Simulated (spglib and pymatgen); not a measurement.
```
CELL_PARAMETERS angstrom
      5.73688     0.00000     0.00000
      0.00000     5.71438     0.00000
     -2.23931     0.00000     5.35661
ATOMIC_POSITIONS crystal
  Fe 0.73586 0.99090 0.71218
  Fe 0.26414 0.00910 0.28782
  Fe 0.26414 0.49090 0.78782
  Fe 0.73586 0.50910 0.21218
  P  0.85858 0.63458 0.61826
  P  0.14142 0.36542 0.38174
  P  0.14142 0.13458 0.88174
  P  0.85858 0.86542 0.11826
  Se 0.66170 0.37126 0.81505
  Se 0.33830 0.62874 0.18495
  Se 0.33830 0.87126 0.68495
  Se 0.66170 0.12874 0.31505
```

### Question
Give the reciprocal lattice vectors (with 2π) and the volume of the Brillouin zone.

### Answer
rows in 1/Å:
```
1.0952  0.0000  0.4579
0.0000  1.0995  0.0000
0.0000  0.0000  1.1730
```

Zone volume 1.413 Å⁻³.

### Question
How many irreducible k-points remain of a Γ-centred 4×4×4 mesh, with time reversal?

### Answer
30 of 64.

Coordinates from mp-1103067 of the Materials Project (computed, not measured). By spglib and pymatgen, symprec 0.01 Å.
